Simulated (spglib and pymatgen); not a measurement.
Space group P6₃mc (No. 186); a = 4.6763 Å, b = 4.6763 Å, c = 7.4836 Å, α = 90.00°, β = 90.00°, γ = 120.00°

```
atom  site  symmetry       x       y       z
----  ----  --------  ------  ------  ------
Tb      2a       3m.  0.0000  0.0000  0.2431
Sn      2b       3m.  0.3333  0.6667  0.4687
Au      2b       3m.  0.3333  0.6667  0.0726
```

The cell is strained by -3 % along [100]; perpendicular directions and fractional coordinates are kept.

What space group results, and how do the sites split?

Orthorhombic, point group mm2 (order 4, from 12), Pearson symbol oS12. Geometry alone; nothing is said of energy. Sites in one of the equivalent settings:

Space group Cmc2₁ (No. 36); a = 4.536 Å, b = 8.100 Å, c = 7.484 Å, α = β = γ = 90.00°

```
atom  site  symmetry       x       y       z
----  ----  --------  ------  ------  ------
Tb      4a       m..  0.0000  0.0000  0.2430
Sn      4a       m..  0.0000  0.3333  0.4687
Au      4a       m..  0.0000  0.3333  0.0726
```

The structure is the DFT-relaxed one (GGA, GGA+U or r2SCAN) of Materials Project entry mp-31413. (spglib and pymatgen; tolerance 0.01 Å.)
